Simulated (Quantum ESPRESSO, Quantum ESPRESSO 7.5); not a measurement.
# Al2Se2, 2 layers, AA' stacking, stepped through the field along the normal

Aim: how the results for Al2Se2, 2 layers, AA' stacking change with the field along the normal.

Calculated with Quantum ESPRESSO 7.5; plane-wave DFT, PBE, GBRV ultrasoft pseudopotentials (geometry by pw.x at PBE-D3(BJ), GBRV ultrasoft).

### Step 1. The structure

The cell holds 8 atoms: 4 Se and 4 Al. Its edges and angles: a = 3.806 Å, b = 3.806 Å, c = 29.281 Å, α = 90.0°, β = 90.0°, γ = 120.0°. It derives from Al2Se2. Vacuum lies along c.

Set-up: Cell and atoms are relaxed without a field with a D3(BJ) correction and then held. Sawtooth field with dipole correction, 17 Å of vacuum in the starting cell, Fermi-Dirac smearing of 0.002 Ry; bands along a path at each field.

Members -0.05, 0.1, -0.1, 0.2, -0.2, 0.3 and -0.3 took the same steps and show in the table alone.

### Step 2. Variable-cell relaxation of the reference

What the set-up leaves free in this member is relaxed.

File ref.relax.in:

```
&control
  prefix = 'ref.relax'
  outdir = './out'
  pseudo_dir = './pseudo'
  nstep = 80
  forc_conv_thr = 0.0004
  calculation = 'vc-relax'
  etot_conv_thr = 1e-06
/
&system
  ibrav = 0
  nat = 8
  ntyp = 2
  ecutwfc = 50
  ecutrho = 250
  vdw_corr = 'grimme-d3'
  dftd3_version = 4
  occupations = 'smearing'
  smearing = 'fd'
  degauss = 0.004
/
&electrons
  conv_thr = 1e-09
  mixing_beta = 0.4
  electron_maxstep = 120
  mixing_mode = 'plain'
/
&ions
/
&cell
  cell_dofree = '2Dxy'
  press_conv_thr = 0.3
/
ATOMIC_SPECIES
  Se  78.9710  se_pbe_v1.uspp.F.UPF
  Al  26.9815  al_pbe_v1.uspp.F.UPF
CELL_PARAMETERS angstrom
  3.80640000000000 0.00000000000000 0.00000000000000
  -1.90320000000000 3.29643909696509 0.00000000000000
  0.00000000000000 0.00000000000000 29.28082950376456
ATOMIC_POSITIONS crystal
  Se  0.333333333300 0.666666666700 0.290292322453
  Al  0.000000000000 0.000000000000 0.326500564976
  Al  0.000000000000 0.000000000000 0.409148496780
  Se  0.333333333300 0.666666666700 0.445356739303
  Se  0.000000000000 0.000000000000 0.554643260697
  Al  0.333333333300 0.666666666700 0.590851503220
  Al  0.333333333300 0.666666666700 0.673499435024
  Se  0.000000000000 0.000000000000 0.709707677547
K_POINTS automatic
  12 12 1 0 0 0
```

Command:

```console
$ OMP_NUM_THREADS=1 mpirun -n 4 pw.x -nk 4 -in ref.relax.in > ref.relax.out
```

The log of the run:

```text
Program PWSCF v.7.5 starts
[citation notice left out]

     Parallel version (MPI & OpenMP), running on       4 processor cores
     Number of MPI processes:                 4
     Threads/MPI process:                     1

     MPI processes distributed on     1 nodes
[...]
Current dimensions of program PWSCF are:
     Max number of different atomic species (ntypx) = 10
     Max number of k-points (npk) =  40000
     Max angular momentum in pseudopotentials (lmaxx) =  4
     Message from routine setup:
     using ibrav=0 with symmetry is DISCOURAGED, use correct ibrav instead

     K-points division:     npool     =       4
     Subspace diagonalization in iterative solution of the eigenvalue problem:
     a serial algorithm will be used

     G-vector sticks info
     --------------------
     sticks:   dense  smooth     PW     G-vecs:    dense   smooth      PW
     Sum         889     721    211               165267   118353   18801

     Using Slab Decomposition

     bravais-lattice index     =            0
     lattice parameter (alat)  =       7.1931  a.u.
     unit-cell volume          =    2479.3592 (a.u.)^3
     number of atoms/cell      =            8
     number of atomic types    =            2
     number of electrons       =        36.00
     number of Kohn-Sham states=           22
     kinetic-energy cutoff     =      50.0000  Ry
     charge density cutoff     =     250.0000  Ry
     scf convergence threshold =      1.0E-09
     mixing beta               =       0.4000
     number of iterations used =            8  plain     mixing
     energy convergence thresh.=      1.0E-06
     force convergence thresh. =      4.0E-04
     press convergence thresh. =      3.0E-01
     Exchange-correlation= SLA  PW   PBE  PBE
                           (   1   4   3   4   0   0   0)
     nstep                     =           80

     celldm(1)=   7.193054  celldm(2)=   0.000000  celldm(3)=   0.000000
     celldm(4)=   0.000000  celldm(5)=   0.000000  celldm(6)=   0.000000

     crystal axes: (cart. coord. in units of alat)
               a(1) = (   1.000000   0.000000   0.000000 )
               a(2) = (  -0.500000   0.866025   0.000000 )
               a(3) = (   0.000000   0.000000   7.692526 )

     reciprocal axes: (cart. coord. in units 2 pi/alat)
               b(1) = (  1.000000  0.577350 -0.000000 )
               b(2) = (  0.000000  1.154701  0.000000 )
               b(3) = (  0.000000 -0.000000  0.129996 )

     PseudoPot. # 1 for Se read from file:
     ./pseudo/se_pbe_v1.uspp.F.UPF
     Pseudo is Ultrasoft + core correction, Zval =  6.0
     Generated by new atomic code, or converted to UPF format
     Using radial grid of  877 points,  6 beta functions with:
                l(1) =   0
                l(2) =   0
                l(3) =   1
                l(4) =   1
                l(5) =   2
                l(6) =   2
     Q(r) pseudized with  8 coefficients,  rinner =    1.300   1.300   1.300
                                                       1.300   1.300

     PseudoPot. # 2 for Al read from file:
     ./pseudo/al_pbe_v1.uspp.F.UPF
     Pseudo is Ultrasoft + core correction, Zval =  3.0
     Generated by new atomic code, or converted to UPF format
     Using radial grid of  893 points,  3 beta functions with:
                l(1) =   0
                l(2) =   1
                l(3) =   2
     Q(r) pseudized with  8 coefficients,  rinner =    0.900   0.900   0.900
                                                       0.900   0.900

     atomic species   valence    mass     pseudopotential
     Se                6.00    78.97100     Se( 1.00)
     Al                3.00    26.98150     Al( 1.00)

     12 Sym. Ops., with inversion, found ( 6 have fractional translation)

   Cartesian axes

     site n.     atom                  positions (alat units)
         1        Se     tau(   1) = (  -0.0000000   0.5773503   2.2330811  )
         2        Al     tau(   2) = (   0.0000000   0.0000000   2.5116140  )
         3        Al     tau(   3) = (   0.0000000   0.0000000   3.1473853  )
         4        Se     tau(   4) = (  -0.0000000   0.5773503   3.4259181  )
         5        Se     tau(   5) = (   0.0000000   0.0000000   4.2666075  )
         6        Al     tau(   6) = (  -0.0000000   0.5773503   4.5451403  )
         7        Al     tau(   7) = (  -0.0000000   0.5773503   5.1809117  )
         8        Se     tau(   8) = (   0.0000000   0.0000000   5.4594445  )

     --------------------------------------------
     DFT-D3 Dispersion Correction (3-body terms):
     --------------------------------------------
       Reference C6 values for interpolation:

         atom   Coordination number   C6
         Al         0.000          1081.08
         Al         0.965           875.51
         Al         1.931           513.50
         Al         2.915           307.19
         Se         0.000           427.35
         Se         0.990           427.57
         Se         1.981           421.05

       Values used:

         atom   Coordination number  R0_AB[au]  C6      C8
         Se         3.123            3.332    421.05  29958.36
         Al         4.187            3.789    307.19  29441.31
         Al         4.199            3.789    307.19  29441.30
         Se         3.196            3.332    421.05  29958.36
         Se         3.196            3.332    421.05  29958.36
         Al         4.199            3.789    307.19  29441.30
         Al         4.187            3.789    307.19  29441.31
         Se         3.123            3.332    421.05  29958.36

         Molecular C6 ( Ry / a.u.^6 ) =     23074.71

     number of k points=    19  Fermi-Dirac smearing, width (Ry)=  0.0040
                       cart. coord. in units 2pi/alat
        k(    1) = (   0.0000000   0.0000000   0.0000000), wk =   0.0138889
        k(    2) = (   0.0000000   0.0962250   0.0000000), wk =   0.0833333
        k(    3) = (   0.0000000   0.1924501   0.0000000), wk =   0.0833333
        k(    4) = (   0.0000000   0.2886751   0.0000000), wk =   0.0833333
        k(    5) = (   0.0000000   0.3849002   0.0000000), wk =   0.0833333
        k(    6) = (   0.0000000   0.4811252   0.0000000), wk =   0.0833333
        k(    7) = (   0.0000000  -0.5773503   0.0000000), wk =   0.0416667
        k(    8) = (   0.0833333   0.1443376   0.0000000), wk =   0.0833333
        k(    9) = (   0.0833333   0.2405626   0.0000000), wk =   0.1666667
        k(   10) = (   0.0833333   0.3367877   0.0000000), wk =   0.1666667
[...]
0.00000000   0.00000000   0.00021116            0.00        0.00       31.06

     Energy error            =      3.3E-03 Ry
     Gradient error          =      2.3E-02 Ry/Bohr
     Cell gradient error     =      1.6E-01 kbar

     number of scf cycles    =   2
     number of bfgs steps    =   1

     enthalpy           old  =    -201.7781510869 Ry
     enthalpy           new  =    -201.7814306446 Ry

     CASE: enthalpy          _new < enthalpy          _old

     WARNING: bfgs curvature condition failed, Theta= 0.962
     new trust radius        =       0.0264139775 bohr
     new conv_thr            =       0.0000000006 Ry

     new unit-cell volume =   2479.47174 a.u.^3 (   367.41980 Ang^3 )
     density =      1.91539 g/cm^3

CELL_PARAMETERS (angstrom)
   3.806486355   0.000000000   0.000000000
  -1.903243178   3.296513883   0.000000000
   0.000000000   0.000000000  29.280829504

ATOMIC_POSITIONS (crystal)
Se               0.3333333333        0.6666666667        0.2893809872
Al              -0.0000000000       -0.0000000000        0.3258828850
Al               0.0000000000       -0.0000000000        0.4097827537
Se               0.3333333333        0.6666666667        0.4461814527
Se               0.0000000000        0.0000000000        0.5538185473
Al               0.3333333333        0.6666666667        0.5902172463
Al               0.3333333333        0.6666666667        0.6741171150
Se              -0.0000000000       -0.0000000000        0.7106190128

[...]
NEW-OLD atomic charge density approx. for the potential
     New effective cutoffs (rho, wfc):  249.98   50.00

     negative rho (up, down):  3.010E-04 0.000E+00

     total cpu time spent up to now is       98.5 secs

     per-process dynamical memory:   193.5 Mb

     Self-consistent Calculation

     iteration #  1     ecut=    50.00 Ry     beta= 0.40
     Davidson diagonalization with overlap
     ethr =  1.00E-06,  avg # of iterations =  6.0

     negative rho (up, down):  2.952E-04 0.000E+00

     total cpu time spent up to now is      104.9 secs

     total energy              =    -201.78416349 Ry
     estimated scf accuracy    <       0.00007545 Ry

[...]
iteration #  7     ecut=    50.00 Ry     beta= 0.40
[...]
negative rho (up, down):  3.002E-04 0.000E+00

[...]
End of self-consistent calculation

[...]
the Fermi energy is     0.7170 ev

!    total energy              =    -201.78419926 Ry
     estimated scf accuracy    <          4.2E-10 Ry
     smearing contrib. (-TS)   =      -0.00000012 Ry
     internal energy E=F+TS    =    -201.78419914 Ry

     The total energy is F=E-TS. E is the sum of the following terms:
     one-electron contribution =    -764.24974552 Ry
     hartree contribution      =     391.92072475 Ry
     xc contribution           =    -136.04610599 Ry
     ewald contribution        =     306.73425584 Ry
     DFT-D3 Dispersion         =      -0.14332823 Ry

     convergence has been achieved in   7 iterations

     negative rho (up, down):  3.002E-04 0.000E+00

     Forces acting on atoms (cartesian axes, Ry/au):

     atom    1 type  1   force =     0.00000000   -0.00000000   -0.02127133
     atom    2 type  2   force =    -0.00000000   -0.00000000   -0.00859179
     atom    3 type  2   force =     0.00000000    0.00000000    0.00824540
     atom    4 type  1   force =     0.00000000    0.00000000    0.01907705
     atom    5 type  1   force =     0.00000000    0.00000000   -0.01907705
     atom    6 type  2   force =     0.00000000   -0.00000000   -0.00824540
     atom    7 type  2   force =    -0.00000000   -0.00000000    0.00859179
     atom    8 type  1   force =     0.00000000    0.00000000    0.02127133

     Total force =     0.043777     Total SCF correction =     0.000018

     Computing stress (Cartesian axis) and pressure

     negative rho (up, down):  3.002E-04 0.000E+00
          total   stress  (Ry/bohr**3)                   (kbar)     P=        8.57
  -0.00000635  -0.00000000   0.00000000           -0.93       -0.00        0.00
  -0.00000000  -0.00000635   0.00000000           -0.00       -0.93        0.00
   0.00000000   0.00000000   0.00018742            0.00        0.00       27.57

     Energy error            =      2.8E-03 Ry
     Gradient error          =      2.1E-02 Ry/Bohr
     Cell gradient error     =      9.3E-01 kbar

     number of scf cycles    =   3
     number of bfgs steps    =   2

     enthalpy           old  =    -201.7814306446 Ry
     enthalpy           new  =    -201.7841992585 Ry

     CASE: enthalpy          _new < enthalpy          _old

     new trust radius        =       0.0396209663 bohr
     new conv_thr            =       0.0000000005 Ry

     new unit-cell volume =   2478.33277 a.u.^3 (   367.25103 Ang^3 )
     density =      1.91627 g/cm^3

CELL_PARAMETERS (angstrom)
   3.805611981   0.000000000   0.000000000
  -1.902805990   3.295756652   0.000000000
   0.000000000   0.000000000  29.280829504

ATOMIC_POSITIONS (crystal)
Se               0.3333333333        0.6666666667        0.2886649381
Al              -0.0000000000       -0.0000000000        0.3255410543
Al               0.0000000000        0.0000000000        0.4101187480
Se               0.3333333333        0.6666666667        0.4468246963
Se               0.0000000000        0.0000000000        0.5531753037
Al               0.3333333333        0.6666666667        0.5898812520
Al               0.3333333333        0.6666666667        0.6744589457
Se               0.0000000000        0.0000000000        0.7113350619

[...]
NEW-OLD atomic charge density approx. for the potential
     New effective cutoffs (rho, wfc):  250.04   50.02

     negative rho (up, down):  3.169E-04 0.000E+00

     total cpu time spent up to now is      133.7 secs

     per-process dynamical memory:   193.5 Mb

[...]
!    total energy              =    -201.78750676 Ry
[...]
Total force =     0.035396     Total SCF correction =     0.000025
[...]
number of bfgs steps    =   3
[...]
new trust radius        =       0.0594314494 bohr
[...]
!    total energy              =    -201.79113500 Ry
[...]
Total force =     0.024381     Total SCF correction =     0.000036
[...]
number of bfgs steps    =   4
[...]
new trust radius        =       0.0891471742 bohr
[...]
!    total energy              =    -201.79415571 Ry
[...]
Total force =     0.010631     Total SCF correction =     0.000009
[...]
number of bfgs steps    =   5
[...]
new trust radius        =       0.0562242180 bohr
[...]
!    total energy              =    -201.79492659 Ry
[...]
Total force =     0.008148     Total SCF correction =     0.000026
[...]
number of bfgs steps    =   6
[...]
new trust radius        =       0.0211561297 bohr
[...]
!    total energy              =    -201.79874562 Ry
[...]
Total force =     0.009700     Total SCF correction =     0.000006
[...]
number of bfgs steps    =  18
[...]
new trust radius        =       0.1376623973 bohr
[...]
!    total energy              =    -201.79920638 Ry
[...]
Total force =     0.007359     Total SCF correction =     0.000025
[...]
number of bfgs steps    =  19
[...]
new trust radius        =       0.0582324042 bohr
[...]
Self-consistent Calculation

     iteration #  1     ecut=    50.00 Ry     beta= 0.40
[...]
[key lines of the parts left out:]
the Fermi energy is     0.7709 ev
convergence has been achieved in  11 iterations
```

Wall time 21 min (4 MPI ranks of Arm Neoverse V1, shared host); peak memory 1.4 GiB; 85 min of CPU time.

Relaxation path (22 of 26):

```csv
step,energy less that of the first step (eV),largest force (eV/Å),volume (Å³)
1,0.0000,0.6174,367.40
2,-0.0446,0.5928,367.43
3,-0.0823,0.5469,367.42
5,-0.1767,0.3419,366.71
6,-0.2178,0.1518,365.32
7,-0.2282,0.1299,363.65
8,-0.2330,0.1323,362.20
9,-0.2384,0.1257,360.50
11,-0.2498,0.0730,354.61
12,-0.2506,0.0603,354.46
13,-0.2516,0.0684,354.46
14,-0.2534,0.0811,354.48
15,-0.2561,0.0966,354.50
16,-0.2601,0.1137,354.51
18,-0.2727,0.1391,354.46
19,-0.2802,0.1327,354.36
20,-0.2865,0.0936,354.13
21,-0.2879,0.0587,354.02
22,-0.2884,0.0260,353.93
24,-0.2888,0.0060,353.84
25,-0.2888,0.0035,353.85
26,-0.2887,0.0034,353.85
```

```csv
cell as run,before,after,change
a (Å),3.806,3.736,-1.9 %
b (Å),3.806,3.736,-1.9 %
```

The atoms that moved most (Å, along periodic axes as changes of fractional coordinates times the final cell, across vacuum about the mean position):

```csv
atom,dx,dy,dz,length
Se8,0.000,0.000,0.416,0.416
Se1,0.000,0.000,-0.416,0.416
Al7,0.000,0.000,0.301,0.301
Al2,0.000,0.000,-0.301,0.301
Al3,0.000,0.000,-0.160,0.160
Al6,0.000,0.000,0.160,0.160
Se5,0.000,0.000,0.048,0.048
Se4,0.000,0.000,-0.048,0.048
```

 The last row is no step: it is a fresh SCF in the final cell with a new plane-wave basis, +0 meV from the row before.

Read from the output:

```
free energy  : -2745.6203 eV
Fermi energy : 0.777 eV
```

[end of part 1 of 4]

[Logs are printed without paths, hosts, clocks, repeated set-up lines and the standing remarks that a program may print on its own settings, such as how far it seeks lower states.]

[Hosts, paths, dates, database ids (printed as entryN), source tags and the programs' standing remarks are cut or masked in the printed files.]

[Maps of the electrostatic potential energy from the unnamed code leave out the sawtooth potential of an applied field or a dipole correction, so their vacuum need not be flat; planar profiles and work functions include it.]
